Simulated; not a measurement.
# MgS: one structure

Space group P-6m2 (No. 187); a = b = 3.5743 Å, c = 3.2821 Å, α = β = 90.00°, γ = 120.00°

| atom | site | symmetry | x | y | z |
|---|---|---|---|---|---|
| Mg | 1a | -6m2 | 0.0000 | 0.0000 | 0.0000 |
| S | 1f | -6m2 | 0.6667 | 0.3333 | 0.5000 |

Question: List the spots of the zero-order Laue zone for the beam along [211].

Answer: one of each Friedel pair, out to 0.91 1/Å (kinematic intensities, thin crystal, no double diffraction; above 0.5 % of the strongest):

| hkl | g (1/Å) | d (Å) | I (%) |
|---|---|---|---|
| 1 -1 -1 | 0.444 | 2.252 | 100 |
| 0 1 -1 | 0.444 | 2.252 | 100 |
| 1 -2 0 | 0.560 | 1.787 | 77 |
| 1 0 -2 | 0.690 | 1.450 | 12 |
| 2 -2 -2 | 0.888 | 1.126 | 6.0 |
| 0 2 -2 | 0.888 | 1.126 | 6.0 |
| 2 -3 -1 | 0.907 | 1.102 | 16 |
| 1 -3 1 | 0.907 | 1.102 | 16 |

Relaxed structure: PBEsol, not spin-polarised, no dispersion term. These elements were put into this structure type; it need not be a real phase. By spglib and pymatgen, symprec 0.01 Å.
